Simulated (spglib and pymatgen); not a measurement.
Space group P6₃/mmc (No. 194); a = b = 7.146 Å, c = 5.506 Å, α = β = 90.00°, γ = 120.00°

| atom | site | symmetry | x | y | z |
|---|---|---|---|---|---|
| Sr | 2d | -6m2 | 0.6667 | 0.3333 | 0.2500 |
| Tl | 6h | mm2 | 0.1571 | 0.3142 | 0.2500 |

List all atoms of the conventional cell.

8 atoms, in fractional coordinates:

```csv
atom,x,y,z
Sr,0.3333,0.6667,0.7500
Sr,0.6667,0.3333,0.2500
Tl,0.1571,0.3142,0.2500
Tl,0.1571,0.8429,0.2500
Tl,0.3142,0.1571,0.7500
Tl,0.6858,0.8429,0.2500
Tl,0.8429,0.1571,0.7500
Tl,0.8429,0.6858,0.7500
```

Coordinates from mp-1186776 of the Materials Project (computed, not measured). Analysis: spglib and pymatgen, 0.01 Å.
